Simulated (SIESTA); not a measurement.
SIESTA 5.4.2, DFT, PBE, numerical atomic orbitals DZP, PseudoDojo PBE standard norm-conserving (rewritten from UPF to PSML): Rb2SnF6 (from the phase in space group 164, mp-1206049) (F6Rb2Sn), 9 atoms. Basis and mesh were picked for this test and aren't claimed converged.

```yaml
cell: 6.03, 6.03, 4.79 Å; 90, 90, 120°
task: scf
k mesh: 4×4×4
PAO.BasisSize: DZP
PAO.EnergyShift: 0.01 Ry
MeshCutoff: 300 Ry
ElectronicTemperature: 300 K
MaxSCFIterations: 200
SCF.DM.Tolerance: 0.0001
Diag.ParallelOverK: true
SolutionMethod: diagon (default)
Diag.Algorithm: Divide-and-Conquer (default)
SCF.H.Tolerance: 0.001 eV (default)
k-points: 44
basis_orbitals: 114
electrons: 74
real_space_mesh: 60×60×50
```

Settings of this run: SCF.Mixer.Method = linear, SCF.Mixer.Weight = 0.25, SCF.Mixer.History = 6, SCF.Mix = Hamiltonian, SCF.Mixer.Restart = 0, SCF.Mix.First = true; 2 ranks.

| iteration | FreeEng (eV) | dDmax | dHmax (eV) |
|---|---|---|---|
| 1 | -7641.438247 | 1.561794 | 8.428304 |
| 2 | -7644.122199 | 0.103011 | 4.424979 |
| 3 | -7644.591233 | 0.047065 | 2.422541 |
| 4 | -7644.688177 | 0.022701 | 1.398319 |
| 5 | -7644.715638 | 0.015122 | 0.844652 |
| 6 | -7644.725636 | 0.010124 | 0.527880 |
| 7 | -7644.729775 | 0.006796 | 0.338050 |
| 8 | -7644.731592 | 0.004569 | 0.220304 |
| 9 | -7644.732414 | 0.003075 | 0.145426 |
| 10 | -7644.732795 | 0.002072 | 0.096935 |
| 11 | -7644.732973 | 0.001396 | 0.065102 |
| 12 | -7644.733057 | 0.000941 | 0.043984 |
| 13 | -7644.733098 | 0.000635 | 0.029858 |
| 14 | -7644.733118 | 0.000428 | 0.020347 |
| 15 | -7644.733127 | 0.000289 | 0.013907 |
| 16 | -7644.733132 | 0.000195 | 0.009529 |
| 17 | -7644.733134 | 0.000131 | 0.006542 |
| 18 | -7644.733135 | 0.000089 | 0.004497 |
| 19 | -7644.733136 | 0.000060 | 0.003095 |
| 20 | -7644.733136 | 0.000040 | 0.002131 |
| 21 | -7644.733136 | 0.000027 | 0.001501 |
| 22 | -7644.733136 | 0.000018 | 0.001120 |
| 23 | -7644.733137 | 0.000012 | 0.000836 |

It converged after 23 SCF iterations.

Problem. The cycle is slow. Which setting should be changed?

Solution. One answer among several that fit: SCF.Mixer.Method = Broyden (9 SCF iterations), all else kept. With more settings changed, the fewest of all runs of this system: SCF.Mixer.Method = Pulay, SCF.Mixer.Weight = 0.8, SCF.Mixer.Variant = stable (default) (7). The first change moves the result by: energy equal as printed, forces (largest component) 0.13 meV/Å, pressure under 0.001 GPa. Counts are of single runs.
